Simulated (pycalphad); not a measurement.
CALPHAD calculation (pycalphad, COST 507 light-alloy database (1999)), 1 atm. No gas phase is included, though pure Li would boil below 1900 K. These are 1990s assessments: newer ones move some temperatures and phases.

**Cu-58.55Al-0.1976Li (wt.%): equilibrium cooling sequence**

```csv
T (K),phases above,phases below
844.0,LIQUID,ALCU_THETA + LIQUID
815.6,ALCU_THETA + LIQUID,ALCU_THETA + FCC_A1 + LIQUID
806.0,ALCU_THETA + FCC_A1 + LIQUID,ALCULI_TB + ALCU_THETA + FCC_A1
```

Changes were sought between steps of 50 K, so a narrower field can be missed.

Database names, with the compositions (at.%) that they take in these runs: ALCU_THETA: Al 67 Cu 32; ALCULI_TB: Al 60 Cu 32 Li 8. FCC_A1 is fcc.
